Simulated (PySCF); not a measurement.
Sn(H)2(F)(Cl), SMILES [F][SnH2][Cl], PBE0/def2-SVP optimised geometry.

```
5

Sn    -0.42    -0.73     0.00
F     -0.95    -1.68     1.60
Cl    -1.16    -2.05    -1.78
H     -1.29     0.73     0.00
H      1.29    -0.73     0.00
```

Density from PBE0/def2-TZVP, def2 effective core potentials past Kr (PySCF 2.14.0) at that geometry. The core electrons that the potentials of Sn replace are not part of the density.

Minimum of the electron density along straight lines between bonded atoms, close to the bond critical point (lines longer than 1.1 times the sum of covalent radii, or with two minima, are not listed):

| bond | length / Å | ρ at the minimum / e bohr⁻³ | ∇²ρ there / e bohr⁻⁵ | position (fraction from the first atom) |
|---|---|---|---|---|
| Sn1–F2 | 1.935 | 0.119 | 0.57 | 0.52 |
| Sn1–Cl3 | 2.339 | 0.088 | 0.18 | 0.47 |
| Sn1–H4 | 1.702 | 0.118 | 0.05 | 0.63 |
| Sn1–H5 | 1.702 | 0.118 | 0.05 | 0.63 |
